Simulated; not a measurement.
Worked example: self-consistent single point of a (111) slab of CsCl (cut from a parent of space group no. 221; 6 atoms in the cell) in the unnamed code.

Level of theory: PBEsol, default PAW files made with PBE (plane waves; the unnamed code).

The change in words: lattice scaled in the plane by 1.03. Reference geometry:
```
CELL_PARAMETERS angstrom
      5.86008     0.00000     0.00000
      2.93004     5.07498     0.00000
      0.00000     0.00000    21.98090
ATOMIC_POSITIONS crystal
  Cs 0.96503 0.64278 0.41445
  Cs 0.65463 0.28760 0.52980
  Cs 0.32271 0.96827 0.63535
  Cl 0.64039 0.30164 0.36728
  Cl 0.30413 0.99723 0.47133
  Cl 0.95522 0.63141 0.58179
```

Reference input (self-consistent single point, DFT, PBEsol, plane waves, default PAW files made with PBE): basis.ecutwfc = 420 eV; kpoints.mp_grid.grid = 5 5 1; hamiltonian.xc = pbesol; hamiltonian.pseudopotentials = {kind: paw} (the program's default PAW files); scf.occupations.method = methfessel_paxton; scf.occupations.width = 0.05 eV. This run's input differs from it in these lines:

```diff
@@ -3,4 +3,4 @@
   lattice:
-    - [5.860077, 0.000000, 0.000000]
-    - [2.930038, 5.074975, 0.000000]
+    - [6.035879, 0.000000, 0.000000]
+    - [3.017939, 5.227224, 0.000000]
     - [0.000000, 0.000000, 21.980900]
```

The program printed (abridged):

```
SCF iter   1: F=—  HF=-19949.859715 eV  |F-HF|=—  |Δ(HF+E_count)|=         —  Δρ=2.70e-3  dr2=6.90e-1  ethr=1.77e-3  ⟨swp⟩=14.5  Hψ=2792  notcnv=0
all-band conjugate gradients solve this SCF's bands
preconditioner: auto → Resta (q_TF=auto, 1.748 Å⁻¹)
SCF iter   2: F=—  HF=-19949.635899 eV  |F-HF|=—  |Δ(HF+E_count)|=   2.24e-1  S|Δr|=    0.00e0  Δρ=1.48e-3  dr2=7.55e-2  ethr=1.44e-3  ⟨swp⟩=3.5  Hψ=736  notcnv=0  defer=15
   [... lines left out ...]
SCF iter   6: F=—  HF=-19949.613061 eV  |F-HF|=—  |Δ(HF+E_count)|=   6.41e-5  S|Δr|=    0.00e0  Δρ=2.47e-5  dr2=8.37e-6  ethr=1.13e-7  ⟨swp⟩=2.0  Hψ=682  notcnv=0  defer=15
SCF iter   7: F=—  HF=-19949.613062 eV  |F-HF|=—  |Δ(HF+E_count)|=   8.77e-7  S|Δr|=    0.00e0  Δρ=5.39e-6  dr2=2.55e-7  ethr=1.74e-8  ⟨swp⟩=2.0  Hψ=640  notcnv=0  defer=15
SCF iter   8: F=-19949.613062 eV  HF=-19949.613063 eV  |F-HF|=4.39e-8  |Δ(HF+E_count)|=   3.83e-7  S|Δr|=    0.00e0  Δρ=2.40e-6  dr2=7.53e-8  ethr=2.08e-10  ⟨swp⟩=20.0  Hψ=2277  notcnv=0
SCF 1 converged in 8 iterations: F = -19949.613062 eV  dr2 = 7.53e-8
Stability not checked (fill_not_monotonic)
Free energy (F): -19949.613062 eV
Internal energy: -19949.613062 eV  (E = F + TS)
E sigma→0 (E₀):  -19949.613062 eV
Fermi energy:    -0.891670 eV
--- Forces (eV/Å), atoms counted from 1 ---
  atom   1  Cs     0.01504233    -0.01497610    -0.60517505
  atom   2  Cs    -0.03071992     0.03286251    -1.17124424
  atom   3  Cs    -0.02339225     0.01557525    -0.80764144
  atom   4  Cl     0.01980008     0.02211250     0.76977211
  atom   5  Cl    -0.05374818    -0.08066953     1.09766828
  atom   6  Cl     0.07301370     0.02509147     0.71658060
--- Stress (GPa, compression-positive) ---
       -0.632639       0.029715      -0.002457
        0.029715      -0.583968       0.029448
       -0.002457       0.029448      -0.938754
  P = ⅓ Tr σ = -0.7185 GPa (-7.185 kbar)
  The stress holds the Pulay correction. Without it, at fixed plane waves, as pw.x and ABINIT print it: P = -0.7186 GPa
```

The run converged in 8 iterations. Against the reference run the free energy rises by 21.1 meV/atom, the largest force goes from 1.191 to 1.172 eV/Å and the gap on the mesh goes from 0.472 to 0.536 eV.

The starting cell comes from a database of computed structures (which also holds hypothetical and non-ambient phases and stackings), without a prior relaxation at this level. The slab is cut from that crystal, and its faces are unrelaxed. Its atoms were displaced at random. For this run, on top of that: lattice scaled in the plane by 1.03. Spin polarisation is off, though cut faces can carry moments; a gap of a slab can lie between surface states. The two faces of this cut differ, and no dipole correction was used. Forces in this geometry exceed 1 eV/Å.

Cost on one core of a shared machine: roughly 40 s.

Keys are those of the unnamed code.
